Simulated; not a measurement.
The volume per atom in a series of structures.

Cell A: B4C (Cm), 15 atoms in the cell; this is a cell whose start was taken from, or built on, an entry of a structure database, and that this text hasn't matched to a measured one, k-point mesh 8×8×8 on the run's own vectors.
```yaml
crystal:
  lattice:
    - [-2.43702, 0.00000, 4.42934]
    - [-4.38754, 2.80251, 0.00006]
    - [-4.38754, -2.80251, 0.00006]
  atoms:
    - { symbol: B, position: [0.16246, 0.49188, 0.49188] }
    - { symbol: B, position: [0.51536, 0.50224, 0.82414] }
    - { symbol: B, position: [0.51536, 0.82414, 0.50224] }
    - { symbol: B, position: [0.49519, 0.49392, 0.16911] }
    - { symbol: B, position: [0.49519, 0.16911, 0.49392] }
    - { symbol: B, position: [0.81923, 0.30674, 0.30674] }
    - { symbol: B, position: [0.18830, 0.68986, 0.68986] }
    - { symbol: B, position: [0.30529, 0.30324, 0.81168] }
    - { symbol: B, position: [0.30529, 0.81168, 0.30324] }
    - { symbol: B, position: [0.70082, 0.69589, 0.18273] }
    - { symbol: B, position: [0.70082, 0.18273, 0.69589] }
    - { symbol: B, position: [0.01110, 0.00045, 0.00045] }
    - { symbol: C, position: [0.82494, 0.50313, 0.50313] }
    - { symbol: C, position: [0.11868, 0.12453, 0.12453] }
    - { symbol: C, position: [0.89588, 0.87912, 0.87912] }
```

Cell B: B4C (R-3m), 15 atoms in the cell; this is a cell whose start was taken from, or built on, an entry of a structure database, and that this text hasn't matched to a measured one, k-point mesh 8×8×8 on the run's own vectors.
```yaml
crystal:
  lattice:
    - [2.82129, 1.62887, 4.03611]
    - [-2.82129, 1.62887, 4.03611]
    - [0.00000, -3.25775, 4.03611]
  atoms:
    - { symbol: B, position: [0.19356, 0.69135, 0.19356] }
    - { symbol: B, position: [0.80644, 0.30865, 0.80644] }
    - { symbol: B, position: [0.69135, 0.19356, 0.19356] }
    - { symbol: B, position: [0.30865, 0.80644, 0.80644] }
    - { symbol: B, position: [0.19356, 0.19356, 0.69135] }
    - { symbol: B, position: [0.80644, 0.80644, 0.30865] }
    - { symbol: B, position: [0.00589, 0.32969, 0.00589] }
    - { symbol: B, position: [0.99411, 0.67031, 0.99411] }
    - { symbol: B, position: [0.32969, 0.00589, 0.00589] }
    - { symbol: B, position: [0.67031, 0.99411, 0.99411] }
    - { symbol: B, position: [0.00589, 0.00589, 0.32969] }
    - { symbol: B, position: [0.99411, 0.99411, 0.67031] }
    - { symbol: C, position: [0.38993, 0.38993, 0.38993] }
    - { symbol: C, position: [0.61007, 0.61007, 0.61007] }
    - { symbol: C, position: [0.50000, 0.50000, 0.50000] }
```

Plane-wave PAW calculations with the program, its PAW set soft_1. Each column's cells are at rest at that level. The structures are the rest points that the relaxations reached, not proven lowest. The meshes named are those of the closing points.

Values (Å³):

| system | PBE | r2SCAN (own geometry) |
|---|---|---|
| A | 7.26 | 7.21 |
| B | 7.42 | 7.37 |

With PBE the value of B exceeds that of A by 0.16 Å³. With r2SCAN (own geometry) the value of B exceeds that of A by 0.16 Å³.
